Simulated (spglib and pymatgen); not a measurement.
**Nd₂BiO₂: one structure**

Space group I4/mmm (No. 139); a = b = 4.0078 Å, c = 13.9591 Å, α = β = γ = 90.00°

```json
[
 {"atom": "Nd", "site": "4e", "symmetry": "4mm", "x": "0.0000", "y": "0.0000", "z": "0.3346"},
 {"atom": "Bi", "site": "2a", "symmetry": "4/mmm", "x": "0.0000", "y": "0.0000", "z": "0.0000"},
 {"atom": "O", "site": "4d", "symmetry": "-4m2", "x": "0.0000", "y": "0.5000", "z": "0.2500"}
]
```

Q: Which lines does a powder of this crystal give with Cu Kα radiation (λ = 1.54184 Å)?

A: Simulated powder pattern, Cu Kα, λ = 1.54184 Å (kinematic, ideal powder, no thermal factors, no anomalous dispersion; the 30 strongest lines at most, above 1 %, up to 2θ = 90°):

| 2θ (°) | d (Å) | I/Imax (%) | hkl |
|---|---|---|---|
| 23.09 | 3.852 | 2.6 | (101) |
| 25.52 | 3.490 | 1.2 | (004) |
| 29.41 | 3.037 | 100 | (103) |
| 31.57 | 2.834 | 36 | (110) |
| 34.15 | 2.626 | 2.8 | (112) |
| 38.70 | 2.327 | 11 | (006) |
| 39.33 | 2.291 | 1.0 | (105) |
| 45.25 | 2.004 | 18 | (200) |
| 50.77 | 1.798 | 25 | (116) |
| 54.89 | 1.673 | 35 | (213) |
| 61.03 | 1.518 | 12 | (206) |
| 64.41 | 1.446 | 11 | (109) |
| 65.92 | 1.417 | 5.6 | (220) |
| 73.79 | 1.284 | 7.4 | (303) |
| 74.93 | 1.267 | 6.5 | (310) |
| 79.14 | 1.210 | 5.6 | (226) |
| 82.19 | 1.173 | 11 | (219) |
| 83.02 | 1.163 | 1.5 | (0 0 12) |
| 87.69 | 1.113 | 11 | (316) |

Coordinates from mp-973451 of the Materials Project (computed, not measured). Worked out with spglib and pymatgen to 0.01 Å.
